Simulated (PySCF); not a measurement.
Gas-phase reaction: 2 GeCl2 + H2 → 2 GeHCl + Cl2

Computed with PySCF and rigid-rotor harmonic-oscillator thermochemistry at 1 bar. † marks an energy on the PBE0/def2-TZVP geometry and frequencies; other levels use their own. CCSD(T) freezes the core. All species are closed-shell singlets. B3LYP is the form with VWN-RPA correlation. Ge: all electrons, no relativistic terms. GeHCl: computed as isolated molecules; such fragments, hydroxides, amides, oligomers or adducts are transient or little studied in the gas. CCSD(T) isn't extrapolated to the basis-set limit; its ΔH°(298 K) is 423.5 kJ in def2-SVP and 426.0 kJ in def2-TZVPP. The harmonic model lacks anharmonicity and excited electronic states, which grow with temperature; levels with a mode under 35 cm⁻¹ are left out.

```csv
level,"ΔE electronic, kJ","ΔH°(298 K), kJ","ΔS°(298 K), J/K","ΔG°(1600 K), kJ"
B3LYP/def2-TZVP†,428,426,30,391
CCSD(T)/def2-SVP†,426,424,30,388
PBE/def2-SVP,445,442,30,405
PBE/def2-TZVP†,432,430,30,394
PBE0/def2-SVP†,444,442,30,407
PBE0/def2-TZVP,431,429,30,393
```
ΔH° is lowest at CCSD(T)/def2-SVP† and highest at PBE0/def2-SVP†. No reference value is set beside these.
